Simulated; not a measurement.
Input for Mo(NH)(F)2(Cl)2 (Cl₂F₂HMoN), SMILES [F][Mo]([F])([Cl])(=[NH])[Cl], multiplicity 1, PBE0/def2-SVPD. Coordinates come from a B3LYP-D3(BJ)/def2-SVP optimisation. The multiplicity is an assumed one; other spin states were not compared. The def2 effective core potentials stand for the cores of Mo; spin–orbit coupling is left out.

Input for the program:
```yaml
crystal:
  periodic: [false, false, false]
  atoms:
    - {symbol: Mo, position_ang: [0.00000000, -0.00000000, -0.12964680]}
    - {symbol: N, position_ang: [-0.00000000, -0.00000000, -1.81268387]}
    - {symbol: H, position_ang: [-0.00000001, 0.00000000, -2.83272496]}
    - {symbol: F, position_ang: [1.81114561, 0.00000000, 0.29156088]}
    - {symbol: F, position_ang: [-1.81114560, 0.00000001, 0.29156088]}
    - {symbol: Cl, position_ang: [-0.00000000, -2.23664637, 0.46231123]}
    - {symbol: Cl, position_ang: [-0.00000000, 2.23664637, 0.46231123]}
basis:
  gaussian:
    orbitals: def2-SVPD
hamiltonian:
  xc: {name: PBE0}
```

Log of the run:

```
WARN dft: RAYON_NUM_THREADS=1 ignored (pool sized by the plan → 1); use --threads N
Functional definition: PBE0
integrals: 0.12 GiB planned
1523 factors; their error is unknown
mean field: 1.00 GiB planned
mean field evaluation 1: about -33804.6529 eV, gradient 8.4e1 eV
mean field evaluation 2: about -33650.7494 eV, gradient 2.8e2 eV
mean field evaluation 4: about -33817.2380 eV, gradient 1.5e1 eV
mean field evaluation 8: about -33817.7253 eV, gradient 1.8e-1 eV
mean field evaluation 16: about -33817.9505 eV, gradient 2.8e-4 eV
mean field -33817.95045487 eV, -1242.7867565865 hartree, gradient 4.0e-5 eV, S^2 0.000000; 0 other end points of the search recorded, 0 dependent functions left out
reference -33817.95049807 eV, -1242.7867581739 hartree; 37, 37 occupied and 125, 125 virtual orbitals, 1523 factors
Total energy: -33817.95049807 eV, -1242.7867581739 hartree
```

The run converged.

Cost: very roughly 6 core-seconds.
